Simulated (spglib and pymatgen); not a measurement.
Film: TbGePd2, Pnma (No. 62), a = 7.4003 Å, b = 7.0621 Å, c = 5.5961 Å, α = β = γ = 90.00°.

Substrate: GaAs, F-43m (No. 216), a = b = c = 5.7502 Å, α = β = γ = 90.00°; face (111).

### Question
How well do low-index faces of TbGePd2 match GaAs (111)? Give a small common cell within about 3 % in length and 1 % in angle.

### Answer
One answer among several that fit: lattice matching after Zur and McGill, cells up to 250 Å², about 3 % in length and 1 % in angle, strain as put on the film; geometry alone, chemistry at the interface ignored.

```json
[
 {"film face": "(100)", "film meshes": "5", "substrate meshes": "14", "area (Å²)": "200.4", "side 1 (Å)": "7.04", "side 2 (Å)": "28.46", "angle (°)": "90.0", "strain 1 (%)": "-0.3", "strain 2 (%)": "+1.7"},
 {"film face": "(010)", "film meshes": "none", "substrate meshes": "–", "area (Å²)": "–", "side 1 (Å)": "–", "side 2 (Å)": "–", "angle (°)": "–", "strain 1 (%)": "–", "strain 2 (%)": "–"},
 {"film face": "(001)", "film meshes": "none", "substrate meshes": "–", "area (Å²)": "–", "side 1 (Å)": "–", "side 2 (Å)": "–", "angle (°)": "–", "strain 1 (%)": "–", "strain 2 (%)": "–"},
 {"film face": "(110)", "film meshes": "none", "substrate meshes": "–", "area (Å²)": "–", "side 1 (Å)": "–", "side 2 (Å)": "–", "angle (°)": "–", "strain 1 (%)": "–", "strain 2 (%)": "–"}
]
```

GaAs: The structure is the DFT-relaxed one (GGA, GGA+U or r2SCAN) of Materials Project entry mp-2534.

Coordinates from mp-1208316 of the Materials Project (computed, not measured). Worked out with spglib and pymatgen to 0.01 Å.
